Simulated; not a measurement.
## Convergence test for Hf3Si (Fm-3m, 4 atoms in the cell)

```xyz
4
Lattice="0.0000 3.7890 3.7890 3.7890 0.0000 3.7890 3.7890 3.7890 0.0000" Properties=species:S:1:pos:R:3 pbc="T T T"
Si     0.0000     0.0000     0.0000
Hf     3.7890     3.7890     3.7890
Hf     1.8945     1.8945     1.8945
Hf     5.6835     5.6835     5.6835
```

Method of the run: LDA (PW92) (plane waves, PAW).

The starting cell was generated: these elements placed on a structure prototype, without a prior relaxation; it need not be a known phase or ordering of this composition. Its lattice was rescaled by a random factor within 2.5 % of one. In the base run, with a pressure of about -24 GPa the cell is away from its equilibrium volume at this level. The program's pressure includes its estimate of the finite-basis (Pulay) stress.

Held fixed: kpoints.mp_grid.grid = 8 8 8; hamiltonian.xc = lda; hamiltonian.pseudopotentials = {kind: paw} (the program's default PAW files); scf.occupations.method = cold; scf.occupations.width = 0.0073 Ry.

ΔF is the free energy per atom less that of the last row (61.7 Ry).

The first pressure column holds the program's estimate of the finite-basis (Pulay) stress, which hides part of the cutoff error; the other is without it.

```tsv
basis.ecutwfc	ΔF (meV/atom)	pressure (GPa)	pressure at a fixed set of plane waves (GPa)	plane waves	iterations
12.5 Ry	12283.7	-19.26	-316.43	537	8
15.4 Ry	3196.6	-25.96	-112.68	725	8
18.4 Ry	742.4	-23.86	-52.43	941	7
21.7 Ry	___	-23.50	-29.38	1243	8
24.6 Ry	___	-23.54	-24.30	1459	7
27.9 Ry	1.65	-23.55	-23.59	1837	8
30.9 Ry	0.93	-23.55	-23.57	2109	8
35.6 Ry	0.39	-23.55	-23.56	2685	8
40.1 Ry	0.23	-23.55	-23.56	3143	8
46.3 Ry	0.12	-23.55	-23.55	3839	8
54 Ry	0.06	-23.55	-23.55	4957	8
61.7 Ry	0.00	-23.55	-23.55	5985	8
```

Task: What belongs in the gaps?

Result: 
- 21.7 Ry, ΔF (meV/atom): 95.4
- 24.6 Ry, ΔF (meV/atom): 10.1

Keys are those of the program.
